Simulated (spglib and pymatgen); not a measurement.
A powder of AgO is tetragonal.

Simulated powder pattern, Cu Kα, λ = 1.54184 Å (kinematic, ideal powder, no thermal factors, no anomalous dispersion; the 18 strongest lines at most, above 1 %, up to 2θ = 90°):

```
2θ (°)  I/Imax (%)
------  ----------
30.27          1.2
32.02          100
36.55           49
38.30           22
52.65           15
53.98           28
62.97           33
65.33           14
66.95           14
77.68          3.9
82.00          1.7
86.49          6.7
88.62           13
89.05          6.0
```

Question: Assign Miller indices and find the cell.

Answer: Centring I, a = 6.9535 Å, b = 6.9535 Å, c = 9.4008 Å, α = 90.00°, β = 90.00°, γ = 90.00°. Lines: 30.27° (121)+(211), 32.02° (202), 36.55° (220), 38.30° (004), 52.65° (400), 53.98° (224), 62.97° (242)+(422), 65.33° (206), 66.95° (404), 77.68° (440), 82.00° (008), 86.49° (602), 88.62° (246)+(426), 89.05° (620)+(260). The structure behind the pattern has space group I4₁/a, origin choice 1 (No. 88); the lines alone need not fix it.

Structure: Materials Project mp-1288, relaxed with DFT. Analysis: spglib and pymatgen, 0.01 Å.
